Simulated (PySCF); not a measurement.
Gas-phase reaction: 3 AsH2 + 2 N = 3 As + 2 NH3

Computed with PySCF and rigid-rotor harmonic-oscillator thermochemistry at 1 bar. † marks an energy on the PBE0/def2-TZVP geometry and frequencies; other levels use their own. CCSD(T) freezes the core. 6-31G* has spherical d functions here. Open shells (unrestricted): AsH2 (multiplicity 2), N (multiplicity 4), As (multiplicity 4); the rest are closed-shell singlets. B3LYP is the form with VWN-RPA correlation. As: all electrons, no relativistic terms. AsH2: computed as isolated molecules; such fragments, hydroxides, amides, oligomers or adducts are transient or little studied in the gas. CCSD(T) isn't extrapolated to the basis-set limit.

r2SCAN/def2-TZVP† gives ΔH°(298 K) = -576 kJ.

### Question
What do LDA/def2-TZVP†, B3LYP/6-31G*, CCSD(T)/def2-SVP† give?

### Answer
LDA/def2-TZVP†: -683 kJ; B3LYP/6-31G*: -564 kJ; CCSD(T)/def2-SVP†: -604 kJ. For scale, ΔH°(298 K) is -576 kJ at this level, -627 kJ at ωB97M-V/def2-TZVP†, and runs from -858 to -380 kJ over the 20 levels computed.
